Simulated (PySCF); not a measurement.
Gas-phase reaction: 3 CH3Cl + CH3C(CH3)2CH3 = CH3CCl3 + 3 C2H6

Method: PySCF energies plus ideal-gas RRHO corrections (1 bar). † marks an energy on the PBE0/def2-TZVP geometry and frequencies; other levels use their own. MP2 freezes the core. 6-31G* has spherical d functions here. All species are closed-shell singlets. B3LYP is the form with VWN-RPA correlation. MP2 isn't extrapolated to the basis-set limit.

```tsv
level	ΔH°(298 K), kJ
B3LYP/6-31G*	19
HF/def2-TZVP†	(withheld)
MP2/def2-TZVPP†	15
PBE/def2-TZVP†	(withheld)
ωB97X-V/def2-TZVP†	18
```

Problem. Complete the blanks.

Solution. 
- HF/def2-TZVP†, ΔH°(298 K), kJ: 35
- PBE/def2-TZVP†, ΔH°(298 K), kJ: 1
